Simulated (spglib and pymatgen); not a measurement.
**Cs₂Pd₃Se₄ structure problem**

The cell below is in an arbitrary setting: basis, origin, orientation and order of atoms are not standard.

```xyz
9
Lattice="0.0000 0.0000 -14.5573 0.0000 5.5824 7.2787 3.2820 11.1647 7.2787" Properties=species:S:1:pos:R:3 pbc="T T T"
Cs     0.0819     0.4704     0.3144
Cs     0.0819     0.4704    -9.7650
Pd     1.7229     8.8439     2.5534
Pd     0.0819     0.4704    -4.7253
Pd     1.7229     8.8439    -4.7253
Se     0.0819     4.1794     0.9384
Se     0.0819     4.1794     4.1683
Se     0.0819     2.3437    -6.3403
Se     0.0819     2.3437    -3.1103
```

Reduce this cell to its standard setting and name the space group.

Orthorhombic, point group mmm, Pearson symbol oF36; the primitive cell holds 9 atoms. Sites, in one of the equivalent choices of origin:

Space group Fmmm (No. 69); a = 6.564 Å, b = 11.165 Å, c = 14.557 Å, α = β = γ = 90.00°

```csv
atom,site,symmetry,x,y,z
Cs,8i,mm2,0.0000,0.0000,0.3462
Pd,4a,mmm,0.0000,0.0000,0.0000
Pd,8e,..2/m,0.2500,0.2500,0.0000
Se,16m,m..,0.0000,0.1678,0.1109
```

Coordinates from mp-11694 of the Materials Project (computed, not measured). Worked out with spglib and pymatgen to 0.01 Å.
